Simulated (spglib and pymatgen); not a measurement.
```
CELL_PARAMETERS angstrom
      6.54368    -2.43831     0.00000
      6.54368     2.43831     0.00000
     -4.44751     0.00000    12.99420
ATOMIC_POSITIONS crystal
  Sn 0.58557 0.64613 0.18577
  Sn 0.41443 0.35387 0.81423
  Sn 0.35387 0.41443 0.31423
  Sn 0.64613 0.58557 0.68577
  Sn 0.86905 0.87397 0.05768
  Sn 0.13095 0.12603 0.94232
  Sn 0.12603 0.13095 0.44232
  Sn 0.87397 0.86905 0.55768
  F  0.79656 0.13948 0.41717
  F  0.20344 0.86052 0.58283
  F  0.86052 0.20344 0.08283
  F  0.13948 0.79656 0.91717
  F  0.51771 0.83575 0.04215
  F  0.48229 0.16425 0.95785
  F  0.16425 0.48229 0.45785
  F  0.83575 0.51771 0.54215
  F  0.02380 0.49078 0.80613
  F  0.97620 0.50922 0.19387
  F  0.50922 0.97620 0.69387
  F  0.49078 0.02380 0.30613
  F  0.16747 0.60237 0.67969
  F  0.83253 0.39763 0.32031
  F  0.39763 0.83253 0.82031
  F  0.60237 0.16747 0.17969
```

Problem. Compute the reciprocal basis b1, b2, b3 (a_i·b_j = 2π δ_ij).

Solution. rows in 1/Å:
```
 0.4801  -1.2884   0.1643
 0.4801   1.2884   0.1643
 0.0000   0.0000   0.4835
```

Zone volume 0.5982 Å⁻³.

Problem. Reduce the Γ-centred 10×10×4 Monkhorst–Pack mesh by symmetry and time reversal: how many points are left?

Solution. 117 of 400.

The structure is the DFT-relaxed one (GGA, GGA+U or r2SCAN) of Materials Project entry mp-2843. Analysis: spglib and pymatgen, 0.01 Å.
